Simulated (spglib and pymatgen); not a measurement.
# SmPO$_{4}$ in I4₁/amd

Space group I4₁/amd, origin choice 1 (No. 141); a = b = 7.020 Å, c = 6.142 Å, α = β = γ = 90.00°

| atom | site | symmetry | x | y | z |
|---|---|---|---|---|---|
| Sm | 4a | -4m2 | 0.0000 | 0.0000 | 0.0000 |
| P | 4b | -4m2 | 0.0000 | 0.0000 | 0.5000 |
| O | 16h | .m. | 0.3276 | 0.0000 | 0.0951 |

**Question.** Do the factor-group analysis of the Γ-point phonons.

**Answer.** Point group 4/mmm, 12 atoms in the primitive cell, 36 modes. Γ = 2A1g + A2g + 4B1g + B2g + 5Eg + A1u + 4A2u + B1u + 2B2u + 5Eu. Acoustic: A2u + Eu. IR active: 3A2u + 4Eu. Raman active: 2A1g + 4B1g + B2g + 5Eg. Silent: A2g + A1u + B1u + 2B2u. (Labels as in phonopy's character tables, standard setting.)

**Question.** State what symmetry allows for the dielectric, piezoelectric and elastic tensors.

**Answer.** 
```
Quantity                                                                               Result
------------------------  -------------------------------------------------------------------
Point group                                                                             4/mmm
Centre of inversion                                                                       yes
Chiral (Sohncke) group                                                                     no
Spontaneous polarisation                                                            forbidden
Dielectric tensor                                       2 independent; non-zero ε11, ε22, ε33
Piezoelectric tensor                                                                 all zero
Elastic tensor            6 independent; non-zero C11, C12, C13, C22, C23, C33, C44, C55, C66
```

(Cartesian frame: a along x, b in the xy plane; Voigt indices.)

The structure is the DFT-relaxed one (GGA, GGA+U or r2SCAN) of Materials Project entry mp-1102486. Worked out with spglib and pymatgen to 0.01 Å.
